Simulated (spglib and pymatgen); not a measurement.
Simulated powder pattern, Cu Kα1, λ = 1.54056 Å (kinematic, ideal powder, no thermal factors, no anomalous dispersion; the 14 strongest lines at most, above 1 %, up to 2θ = 90°):

```csv
2θ (°),I/Imax (%)
20.74,51
23.00,100
23.04,53
24.12,37
26.70,39
29.41,5.7
32.01,30
33.53,18
33.65,7.9
36.24,9.9
37.26,7.4
45.68,6.3
53.98,8.2
54.04,5.6
```

### Question
To which candidate does the pattern belong?
A. NaH2(SO2)2, C2 (No. 5), a = 15.0866 Å, b = 6.4886 Å, c = 5.4721 Å, α = γ = 90.00°, β = 105.50°
B. Li2Co(SO4)2, P2₁/c (No. 14), a = 5.0238 Å, b = 8.2062 Å, c = 8.9141 Å, α = γ = 90.00°, β = 121.78°
C. NaH3SO5, Cc (No. 9), a = 7.9224 Å, b = 7.9483 Å, c = 8.0282 Å, α = γ = 90.00°, β = 117.37°
D. LiHSO4, P2₁/c (No. 14), a = 5.3415 Å, b = 7.3737 Å, c = 8.5597 Å, α = γ = 90.00°, β = 90.15°

### Answer
D, LiHSO4, P2₁/c (No. 14), a = 5.3415 Å, b = 7.3737 Å, c = 8.5597 Å, α = γ = 90.00°, β = 90.15°

Other candidates: Li2Co(SO4)2, DFT-relaxed, Materials Project mp-1194281; NaH2(SO2)2, DFT-relaxed, Materials Project mp-1190311; NaH3SO5, DFT-relaxed, Materials Project mp-696347.

Coordinates from mp-643458 of the Materials Project (computed, not measured). By spglib and pymatgen, symprec 0.01 Å.
